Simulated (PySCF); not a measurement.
Gas-phase reaction: 4 H3SiSiCl3 + 2 H = 4 SiHCl3 + i-Si4H10

Energies from PySCF, thermal terms from the rigid-rotor harmonic-oscillator model, ideal gas at 1 bar. † marks an energy on the PBE0/def2-TZVP geometry and frequencies; other levels use their own. MP2 freezes the core. Open shells (unrestricted): H (multiplicity 2); the rest are closed-shell singlets. H3SiSiCl3: computed as isolated molecules; such fragments, hydroxides, amides, oligomers or adducts are transient or little studied in the gas. MP2 isn't extrapolated to the basis-set limit.

PBE/def2-TZVP† gives ΔH°(298 K) = -428 kJ.

Q: What do HF/def2-TZVP†, PBE0/def2-TZVP, MP2/def2-SVP† give?

A: HF/def2-TZVP†: -387 kJ; PBE0/def2-TZVP: -439 kJ; MP2/def2-SVP†: -433 kJ. For scale, ΔH°(298 K) is -428 kJ at this level, -454 kJ at ωB97M-V/def2-TZVP†, and runs from -469 to -368 kJ over the 17 levels computed.
